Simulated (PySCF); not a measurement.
Gas-phase reaction: B3O3H3 + 3 H2O + 3 O = 3 B(OH)3

Energies from PySCF, thermal terms from the rigid-rotor harmonic-oscillator model, ideal gas at 1 bar. † marks an energy on the PBE0/def2-TZVP geometry and frequencies; other levels use their own. Open shells (unrestricted): O (multiplicity 3, electronic degeneracy 9); the rest are closed-shell singlets. Spin-orbit splitting is ignored; it lowers the true energy and changes the entropy of O. B3LYP is the form with VWN-RPA correlation. The harmonic model lacks anharmonicity and excited electronic states, which grow with temperature; levels with a mode under 35 cm⁻¹ are left out. Internal rotation in B(OH)3 is treated as a harmonic vibration of one conformer, which makes the entropy rough.

ΔH° and ΔS° at 298 K: B3LYP/def2-TZVP† -1829 kJ, -528 J/K; BLYP/def2-TZVP† -1854 kJ, -528 J/K; PBE/def2-SVP -2017 kJ, -525 J/K.

### Question
With the heat capacities included, give log10 K (1 bar) at 600, 800, 1200, 1600, 2500 K from B3LYP/def2-TZVP†, BLYP/def2-TZVP†, PBE/def2-SVP.

### Answer
```json
[
 {"T (K)": "600", "B3LYP/def2-TZVP†": "131.5", "BLYP/def2-TZVP†": "133.7", "PBE/def2-SVP": "148.0"},
 {"T (K)": "800", "B3LYP/def2-TZVP†": "91.7", "BLYP/def2-TZVP†": "93.4", "PBE/def2-SVP": "104.1"},
 {"T (K)": "1200", "B3LYP/def2-TZVP†": "52.0", "BLYP/def2-TZVP†": "53.1", "PBE/def2-SVP": "60.3"},
 {"T (K)": "1600", "B3LYP/def2-TZVP†": "32.2", "BLYP/def2-TZVP†": "33.0", "PBE/def2-SVP": "38.5"},
 {"T (K)": "2500", "B3LYP/def2-TZVP†": "11.0", "BLYP/def2-TZVP†": "11.5", "PBE/def2-SVP": "15.1"}
]
```
